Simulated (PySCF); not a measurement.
Gas-phase reaction: HgF2 + 4 Cl = HgCl2 + 2 ClF

Computed with PySCF and rigid-rotor harmonic-oscillator thermochemistry at 1 bar. † marks an energy on the PBE0/def2-TZVP geometry and frequencies; other levels use their own. MP2 and CCSD(T) freeze the core. Open shells (unrestricted): Cl (multiplicity 2); the rest are closed-shell singlets. Spin-orbit splitting is ignored; it lowers the true energy and changes the entropy of Cl. Hg: scalar-relativistic def2 core potential, no spin-orbit coupling. MP2 isn't extrapolated to the basis-set limit. CCSD(T) isn't extrapolated to the basis-set limit.

```
level                ΔH°(298 K), kJ
-------------------  --------------
BLYP/def2-TZVP†                 ___
CCSD(T)/def2-TZVPP†             ___
HF/def2-TZVP†                  -126
MP2/def2-SVP†                  -335
PBE/def2-SVP                    ___
r2SCAN/def2-TZVP†              -438
ωB97X-V/def2-TZVP†             -443
```

**Question.** Fill in the missing entries.

**Answer.** 
- BLYP/def2-TZVP†, ΔH°(298 K), kJ: -416
- CCSD(T)/def2-TZVPP†, ΔH°(298 K), kJ: -399
- PBE/def2-SVP, ΔH°(298 K), kJ: -450
